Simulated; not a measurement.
Unnamed-code run on TiO₂ (P1, 6 atoms in the cell): self-consistent single point.

Computed with HSE06, default PAW files made with PBE (plane waves; the unnamed code).

```
CELL_PARAMETERS angstrom
      4.59984     0.00000     0.00000
      0.00000     4.59984     0.00000
      0.00000     0.00000     2.95921
ATOMIC_POSITIONS crystal
  Ti 0.49504 0.50218 0.99737
  Ti 0.00568 0.00213 0.49290
  O  0.69168 0.69786 0.50280
  O  0.29800 0.30282 0.50663
  O  0.81142 0.19423 0.00721
  O  0.19818 0.80078 0.99308
```

Reference input (self-consistent single point, DFT, HSE06, plane waves, default PAW files made with PBE): basis.ecutwfc = 420 eV; kpoints.mp_grid.grid = 3 3 5; hamiltonian.xc = hse06; hamiltonian.pseudopotentials = {kind: paw} (the program's default PAW files); scf.occupations.method = fixed. This run's input differs from it in these lines:

Input for the unnamed code:
```diff
@@ -16,3 +16,3 @@
 kpoints:
-  mp_grid: { grid: [3, 3, 5] }
+  mp_grid: { grid: [4, 4, 5] }
 hamiltonian:
```

The program printed (abridged):

```
   [... inner SCF lines left out ...]
SCF 1 stopped early in 4 iterations: F = -7277.263689 eV  dr2 = 8.34e-5
Functional: x = pbe(κ = 0.804, μ = 0.2195149727645171) + 0.25 (exact − pbe) at short range (hse, ω = 0.20786987370883472 Å⁻¹), c = pbe(β = 0.06672455060314922); HSE06 as pw.x's `hse` composes it (authors' and Libxc's form: `xc: wpbeh`)
Exchange kernel: α = 0.2500, screened, ω = 0.2079 Å⁻¹, Wigner–Seitz truncation, v(0) = 1037.3595 eV·Å³, q-mesh 4×4×5, nearest image of the exchange supercell L = 14.80 Å, pair-density grid 24×24×15, without the augmentation charges, whose exchange [...]
   [... lines left out ...]
hybrid outer 2: dexx = +4.667e-6 eV, tail = 6.20e-8 eV, Δε = 5.23e-3 eV (about 1.16e-4 eV left of the loop's levels), ΔF = 1.45e-2 eV/Å (tail 1.54e-3)
Exchange kernel: α = 0.2500, screened, ω = 0.2079 Å⁻¹, Wigner–Seitz truncation, v(0) = 1037.3595 eV·Å³, q-mesh 4×4×5, nearest image of the exchange supercell L = 14.80 Å, pair-density grid 24×24×15, without the augmentation charges, whose exchange [...]
SCF 4 converged in 2 iterations: F = -7275.782686 eV  dr2 = 1.16e-9
hybrid outer 3: dexx = +3.841e-9 eV, tail = 2.49e-9 eV, Δε = 1.69e-4 eV (about 3.71e-5 eV left of the loop's levels), ΔF = 6.99e-5 eV/Å (tail 2.98e-4)
hybrid SCF converged: 3 outer / 17 inner (+4 warm-up), last move |dexx| = 3.84e-9 eV, tail = 2.49e-9 eV
Stability not checked (fock_operator)
Free energy (F): -7275.782686 eV
Frozen-core exchange: fock
Internal energy: -7275.782686 eV  (E = F + TS)
E sigma→0 (E₀):  -7275.782686 eV
Fermi energy:    8.165414 eV
--- Forces (eV/Å), atoms counted from 1 ---
  atom   1  Ti     0.51890631     0.18707555    -0.02135498
  atom   2  Ti    -0.54090810     0.03119674    -0.00526398
  atom   3  O     -0.24043984    -0.47674273     0.01781794
  atom   4  O      0.57962253     0.23889484    -0.11598422
  atom   5  O     -0.19300083    -0.04283407    -0.18082310
  atom   6  O     -0.12416746     0.06245005     0.30557993
--- Stress (GPa, compression-positive) ---
       -2.901461       0.041584       0.583887
        0.041584      -3.137527      -0.316071
        0.583887      -0.316071      -4.227280
  P = ⅓ Tr σ = -3.4221 GPa (-34.221 kbar)
  The stress holds the Pulay correction. Without it, at fixed plane waves, as pw.x and ABINIT print it: P = -3.9674 GPa
```

The run converged, with 21 iterations in all over 4 SCF loops. Against the reference run the free energy is nearly the same (within 1 meV/atom), the pressure stays at -3.42 GPa, the largest force moves little (0.635 to 0.638 eV/Å) and the gap on the mesh goes from 3.363 to 3.337 eV.

The starting cell comes from a database of computed structures (which also holds hypothetical and non-ambient phases and stackings), without a prior relaxation at this level. Its atoms were displaced at random from the sites of space group no. 136. With a pressure of about -3 GPa the cell is away from its equilibrium volume at this level. The unnamed code's pressure includes its estimate of the finite-basis (Pulay) stress. Without the estimate this run gives -3.97 GPa.

Cost on one core of a shared machine: roughly 4 min.
